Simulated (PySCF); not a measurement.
Gas-phase reaction: 3 C2H5 → C3H3 (propargyl) + 3 CH4

Energies from PySCF (xtb for GFN2), thermal terms from the rigid-rotor harmonic-oscillator model, ideal gas at 1 bar. The comparison is the NASA 1993 polynomial table, which mixes measured and estimated data. † marks an energy on the PBE0/def2-TZVP geometry and frequencies; other levels use their own. MP2 freezes the core. Open shells (unrestricted): C2H5 (multiplicity 2), C3H3 (propargyl) (multiplicity 2); the rest are closed-shell singlets. GFN2 has no spin-polarisation term. MP2 isn't extrapolated to the basis-set limit. The table's entry may be an old estimate for C2H5, C3H3 (propargyl) (not checked at source). Warning, spin contamination: C3H3 (propargyl) (HF/def2-TZVP†, MP2/def2-TZVPP†).

```json
[
 {"level": "table", "ΔH°(298 K), kJ": "-233.8"},
 {"level": "BLYP/def2-TZVP†", "ΔH°(298 K), kJ": "-257.0"},
 {"level": "GFN2-xTB", "ΔH°(298 K), kJ": "…"},
 {"level": "HF/def2-TZVP†", "ΔH°(298 K), kJ": "-134.1"},
 {"level": "M06-2X/def2-TZVP†", "ΔH°(298 K), kJ": "-223.2"},
 {"level": "MP2/def2-TZVPP†", "ΔH°(298 K), kJ": "-210.3"},
 {"level": "PBE/def2-SVP", "ΔH°(298 K), kJ": "-203.9"},
 {"level": "PBE/def2-TZVP†", "ΔH°(298 K), kJ": "…"},
 {"level": "PBE0/def2-QZVP†", "ΔH°(298 K), kJ": "-191.8"},
 {"level": "PBE0/def2-SVP†", "ΔH°(298 K), kJ": "-175.5"},
 {"level": "PBE0/def2-TZVP", "ΔH°(298 K), kJ": "…"},
 {"level": "ωB97X-V/def2-TZVP†", "ΔH°(298 K), kJ": "…"}
]
```

Some entries are withheld; supply them.


- GFN2-xTB, ΔH°(298 K), kJ: -317.8
- PBE/def2-TZVP†, ΔH°(298 K), kJ: -220.9
- PBE0/def2-TZVP, ΔH°(298 K), kJ: -191.2
- ωB97X-V/def2-TZVP†, ΔH°(298 K), kJ: -208.0
